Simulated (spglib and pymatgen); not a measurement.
Consider the following.

```cif
data_F3Pm
_chemical_formula_sum 'Pm1 F3'
_space_group_name_H-M_alt 'P 1'
_space_group_IT_number 1
_cell_length_a 4.18047
_cell_length_b 4.18047
_cell_length_c 4.18047
_cell_angle_alpha 127.226
_cell_angle_beta 127.226
_cell_angle_gamma 77.882
loop_
_space_group_symop_operation_xyz
  'x, y, z'
loop_
_atom_site_label
_atom_site_type_symbol
_atom_site_fract_x
_atom_site_fract_y
_atom_site_fract_z
_atom_site_occupancy
Pm1 Pm 0.00000 0.00000 0.00000 1
F1 F 0.75000 0.25000 0.50000 1
F2 F 0.25000 0.75000 0.50000 1
F3 F 0.50000 0.50000 0.00000 1
```

**Question.** Determine the space group and list the independent atoms.

**Answer.** Tetragonal, point group 4/mmm, Pearson symbol tI8; the primitive cell holds 4 atoms. Sites, in one of the equivalent choices of origin:

Space group I4/mmm (No. 139); a = 3.716 Å, b = 3.716 Å, c = 6.503 Å, α = 90.00°, β = 90.00°, γ = 90.00°

```tsv
atom	site	symmetry	x	y	z
Pm	2a	4/mmm	0.0000	0.0000	0.0000
F	4d	-4m2	0.0000	0.5000	0.2500
F	2b	4/mmm	0.0000	0.0000	0.5000
```

Coordinates from mp-862901 of the Materials Project (computed, not measured). Worked out with spglib and pymatgen to 0.01 Å.
